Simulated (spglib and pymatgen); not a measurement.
```cif
data_Cd4Mn8Na8O48P12
_chemical_formula_sum 'Na8 Mn8 Cd4 P12 O48'
_space_group_name_H-M_alt 'C2/c'
_space_group_IT_number 15
_space_group_name_Hall '-C 2yc'
_cell_length_a 12.31608
_cell_length_b 12.74120
_cell_length_c 6.80444
_cell_angle_alpha 90.000
_cell_angle_beta 115.545
_cell_angle_gamma 90.000
loop_
_atom_site_label
_atom_site_type_symbol
_atom_site_symmetry_multiplicity
_atom_site_Wyckoff_symbol
_atom_site_fract_x
_atom_site_fract_y
_atom_site_fract_z
_atom_site_occupancy
Na1 Na 4 e 0.00000 0.01860 0.25000 1
Na2 Na 4 b 0.00000 0.50000 0.00000 1
Mn1 Mn 8 f 0.27600 0.34050 0.36310 1
Cd1 Cd 4 e 0.00000 0.73270 0.25000 1
P1 P 4 e 0.00000 0.28230 0.25000 1
P2 P 8 f 0.23600 0.10780 0.12560 1
O1 O 8 f 0.09670 0.35940 0.24600 1
O2 O 8 f 0.37000 0.09330 0.17760 1
O3 O 8 f 0.04550 0.21010 0.45550 1
O4 O 8 f 0.22490 0.17740 0.30670 1
O5 O 8 f 0.17210 0.00060 0.11590 1
O6 O 8 f 0.33330 0.33880 0.10080 1
```

Task: Do the factor-group analysis of the Γ-point phonons.

Result: Point group 2/m, 40 atoms in the primitive cell, 120 modes. Γ = 27Ag + 30Bg + 30Au + 33Bu. Acoustic: Au + 2Bu. IR active: 29Au + 31Bu. Raman active: 27Ag + 30Bg. Silent: none. (Labels as in phonopy's character tables, standard setting.)

Task: Which tensor components does the point group allow?

Result: 
| Property | Value |
|---|---|
| Point group | 2/m |
| Centre of inversion | yes |
| Chiral (Sohncke) group | no |
| Spontaneous polarisation | forbidden |
| Dielectric tensor | 4 independent; non-zero ε11, ε22, ε33, ε13 |
| Piezoelectric tensor | all zero |
| Elastic tensor | 13 independent; non-zero C11, C12, C13, C15, C22, C23, C25, C33, C35, C44, C46, C55, C66 |

(Cartesian frame: b along y, a along x; Voigt indices.)

Coordinates from mp-1210502 of the Materials Project (computed, not measured). (spglib and pymatgen; tolerance 0.01 Å.)
